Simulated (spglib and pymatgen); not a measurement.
## Hf5Si4 structure problem

Space group P4₁2₁2 (No. 92); a = b = 7.034 Å, c = 12.821 Å, α = β = γ = 90.00°

```tsv
atom	site	symmetry	x	y	z
Hf	8b	1	0.0008	0.8538	0.1236
Hf	8b	1	0.6521	0.0023	0.2834
Hf	4a	..2	0.1747	0.1747	0.0000
Si	8b	1	0.3531	0.2958	0.3228
Si	8b	1	0.3020	0.0486	0.1866
```

Problem. List the strongest reflections for neutron radiation (λ = 1.5401 Å).

Solution. Simulated powder pattern, neutron, λ = 1.5401 Å (kinematic, ideal powder, no thermal factors, coherent scattering alone; the 30 strongest lines at most, above 1 %, up to 2θ = 90°):

| 2θ (°) | I/Imax (%) | hkl |
|---|---|---|
| 31.65 | 11 | (212) |
| 33.22 | 29 | (114) |
| 35.39 | 82 | (213) |
| 36.77 | 100 | (221) |
| 39.50 | 89 | (115) |
| 40.12 | 11 | (214) |
| 40.94 | 91 | (302) |
| 41.99 | 15 | (223) |
| 43.00 | 17 | (312) |
| 46.19 | 16 | (116) |
| 54.02 | 36 | (402) |
| 58.16 | 20 | (413) |
| 58.22 | 21 | (217) |
| 59.11 | 23 | (421) |
| 59.97 | 46 | (316) |
| 63.06 | 45 | (334) |
| 66.00 | 27 | (317) |
| 71.83 | 15 | (513) |
| 72.69 | 14 | (521) |
| 73.43 | 15 | (434)+(504) |
| 76.12 | 39 | (523) |
| 76.18 | 19 | (417) |
| 76.53 | 14 | (440) |
| 78.68 | 40 | (515) |
| 79.48 | 25 | (2 0 10) |
| 82.13 | 27 | (600) |
| 82.49 | 19 | (418) |
| 84.03 | 11 | (329) |
| 88.22 | 17 | (2 0 11) |
| 88.67 | 15 | (517) |

Structure: Materials Project mp-17216, relaxed with DFT. (spglib and pymatgen; tolerance 0.01 Å.)
